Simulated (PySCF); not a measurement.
Gas-phase reaction: Ti(OH)4 + TiCl4.H2O + O3 = 2 TiCl2(OH)2 + 2 HO2

Energies from PySCF, thermal terms from the rigid-rotor harmonic-oscillator model, ideal gas at 1 bar. † marks an energy on the PBE0/def2-TZVP geometry and frequencies; other levels use their own. MP2 and CCSD(T) freeze the core. 6-31G* has spherical d functions here. Open shells (unrestricted): HO2 (multiplicity 2); the rest are closed-shell singlets. B3LYP is the form with VWN-RPA correlation. Adducts (TiCl4.H2O) have no counterpoise correction, and HF, PBE, BLYP, B3LYP and PBE0 lack dispersion. Ti(OH)4, TiCl4.H2O, TiCl2(OH)2: computed as isolated molecules; such fragments, hydroxides, amides, oligomers or adducts are transient or little studied in the gas. MP2 isn't extrapolated to the basis-set limit. CCSD(T) isn't extrapolated to the basis-set limit. Strong static correlation: O3. Warning, large T1 diagnostic: O3, Ti(OH)4, TiCl2(OH)2, TiCl4.H2O (CCSD(T)/def2-SVP†).

```csv
level,"ΔH°(298 K), kJ"
B3LYP/6-31G*,…
B3LYP/def2-TZVP†,46
CCSD(T)/def2-SVP†,93
HF/6-31G*,-204
M06-2X/def2-TZVP†,…
MP2/def2-SVP†,182
PBE/def2-SVP,116
PBE0/def2-QZVP†,52
LDA/def2-TZVP†,…
ωB97M-V/def2-TZVP†,…
ωB97X-V/def2-TZVP†,46
```

Problem. What belongs in the gaps?

Solution. 
- B3LYP/6-31G*, ΔH°(298 K), kJ: 40
- M06-2X/def2-TZVP†, ΔH°(298 K), kJ: 55
- LDA/def2-TZVP†, ΔH°(298 K), kJ: 180
- ωB97M-V/def2-TZVP†, ΔH°(298 K), kJ: 61
